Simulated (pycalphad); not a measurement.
All values are pycalphad results on the COST 507 light-alloy database (1999) (1 atm), not direct measurements. The database dates from 1999; later assessments differ in places, in temperatures and in the compounds included. Phase fractions are per mole of atoms. Kinetics are ignored, which matters at the lower temperatures.

Give the equilibrium state of Zn-0.3192Al (wt.%) at 360 K.


```
T = 360.00 K, P = 101325 Pa, N = 1 mol of atoms
G = -15106 J/mol, H = 1609 J/mol, S = 46.43 J/(mol K)  (SER reference)
chemical potentials (J/mol): Zn -15143, Al -10379
phase             fraction      x(Zn)      x(Al)
HCP_ZN              0.9930     0.9991   0.000856
FCC_A1              0.0070     0.0152     0.9848
```

FCC_A1 is fcc; HCP_ZN is hcp (Zn).
